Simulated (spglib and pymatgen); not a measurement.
**Nd(BRu)$_{2}$ in Fddd**

Space group Fddd, origin choice 1 (No. 70); a = 6.5241 Å, b = 9.1077 Å, c = 9.9764 Å, α = β = γ = 90.00°

```json
[
 {"atom": "Nd", "site": "8a", "symmetry": "222", "x": "0.0000", "y": "0.0000", "z": "0.0000"},
 {"atom": "B", "site": "16f", "symmetry": ".2.", "x": "0.0000", "y": "0.3178", "z": "0.0000"},
 {"atom": "Ru", "site": "16g", "symmetry": "..2", "x": "0.0000", "y": "0.0000", "z": "0.3631"}
]
```

### Question
List all atoms of the conventional cell.

### Answer
40 atoms, in fractional coordinates:

| atom | x | y | z |
|---|---|---|---|
| Nd | 0.0000 | 0.0000 | 0.0000 |
| Nd | 0.0000 | 0.5000 | 0.5000 |
| Nd | 0.2500 | 0.2500 | 0.2500 |
| Nd | 0.2500 | 0.7500 | 0.7500 |
| Nd | 0.5000 | 0.0000 | 0.5000 |
| Nd | 0.5000 | 0.5000 | 0.0000 |
| Nd | 0.7500 | 0.2500 | 0.7500 |
| Nd | 0.7500 | 0.7500 | 0.2500 |
| B | 0.0000 | 0.1822 | 0.5000 |
| B | 0.0000 | 0.3178 | 0.0000 |
| B | 0.0000 | 0.6822 | 0.0000 |
| B | 0.0000 | 0.8178 | 0.5000 |
| B | 0.2500 | 0.0678 | 0.7500 |
| B | 0.2500 | 0.4322 | 0.7500 |
| B | 0.2500 | 0.5678 | 0.2500 |
| B | 0.2500 | 0.9322 | 0.2500 |
| B | 0.5000 | 0.1822 | 0.0000 |
| B | 0.5000 | 0.3178 | 0.5000 |
| B | 0.5000 | 0.6822 | 0.5000 |
| B | 0.5000 | 0.8178 | 0.0000 |
| B | 0.7500 | 0.0678 | 0.2500 |
| B | 0.7500 | 0.4322 | 0.2500 |
| B | 0.7500 | 0.5678 | 0.7500 |
| B | 0.7500 | 0.9322 | 0.7500 |
| Ru | 0.0000 | 0.0000 | 0.3631 |
| Ru | 0.0000 | 0.0000 | 0.6369 |
| Ru | 0.0000 | 0.5000 | 0.1369 |
| Ru | 0.0000 | 0.5000 | 0.8631 |
| Ru | 0.2500 | 0.2500 | 0.6131 |
| Ru | 0.2500 | 0.2500 | 0.8869 |
| Ru | 0.2500 | 0.7500 | 0.1131 |
| Ru | 0.2500 | 0.7500 | 0.3869 |
| Ru | 0.5000 | 0.0000 | 0.1369 |
| Ru | 0.5000 | 0.0000 | 0.8631 |
| Ru | 0.5000 | 0.5000 | 0.3631 |
| Ru | 0.5000 | 0.5000 | 0.6369 |
| Ru | 0.7500 | 0.2500 | 0.1131 |
| Ru | 0.7500 | 0.2500 | 0.3869 |
| Ru | 0.7500 | 0.7500 | 0.6131 |
| Ru | 0.7500 | 0.7500 | 0.8869 |

Coordinates from mp-1079388 of the Materials Project (computed, not measured). Analysis: spglib and pymatgen, 0.01 Å.
